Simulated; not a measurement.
Dissociation curve of C2 (anion, charge -1), doublet.

Methods: UKS-PBE = unrestricted PBE/aug-cc-pVTZ; UKS-CAM-B3LYP = unnamed code with unrestricted CAM-B3LYP/aug-cc-pVTZ; MRCISD+Q = FIC MRCISD+Q on CASSCF(9,8)/aug-cc-pVTZ, frozen core.

Energies relative to the lowest point of each curve near equilibrium, in mEh; the last columns give the difference from MRCISD+Q:

```csv
R / Å,UKS-PBE,UKS-CAM-B3LYP,MRCISD+Q,UKS-PBE − MRCISD+Q,UKS-CAM-B3LYP − MRCISD+Q
0.99,186.3,172.1,195.3,-9.1,-23.2
1.09,61.1,52.6,66.3,-5.3,-13.7
1.13,33.7,27.4,37.7,-4.0,-10.3
1.16,19.4,14.6,22.5,-3.1,-7.9
1.22,3.4,1.6,4.8,-1.5,-3.3
1.26,0.0,0.0,0.4,-0.4,-0.4
1.28,0.1,0.6,0.0,0.1,0.6
1.33,4.2,5.0,3.0,1.3,2.0
1.39,15.0,14.7,12.4,2.7,2.3
1.44,27.4,25.5,23.6,3.8,2.0
1.53,53.5,50.6,—,—,—
1.69,97.9,103.0,—,—,—
1.90,154.7,165.0,—,—,—
2.07,193.6,199.7,—,—,—
2.22,220.1,217.1,—,—,—
2.52,249.6,240.1,—,—,—
2.76,262.0,252.1,—,—,—
3.10,272.6,263.6,—,—,—
3.41,278.2,270.7,—,—,—
3.82,282.2,276.8,—,—,—
4.32,284.1,281.4,—,—,—
5.00,284.3,284.8,—,—,—
```

UKS-PBE is furthest from MRCISD+Q at 0.99 (-9.1 mEh, below); its mean absolute difference over the points is 3.1 mEh.

UKS-CAM-B3LYP is furthest from MRCISD+Q at 0.99 (-23.2 mEh, below); its mean absolute difference over the points is 6.6 mEh.

Dashes: no converged value, or the column stops at the first point that the program doubted or that broke a chosen test of continuity, which isn't proof of a fault.

The unrestricted solution behind UKS-PBE changes between 2.22 and 2.52 Å, which can leave a kink. The unrestricted determinant behind UKS-PBE is spin-contaminated at 2.07 to 5.00 Å (<S²> up to 2.8, against 0.75 for a pure doublet). Where the anion isn't bound against loss of the electron, the finite basis alone holds it. The unrestricted solution behind UKS-CAM-B3LYP changes between 1.90 and 2.07 Å, which can leave a kink. The unrestricted determinant behind UKS-CAM-B3LYP is spin-contaminated at 1.90 to 5.00 Å (<S²> up to 2.8, against 0.75 for a pure doublet). The natural occupations jump between 1.44 and 1.53 Å in the active space behind MRCISD+Q.
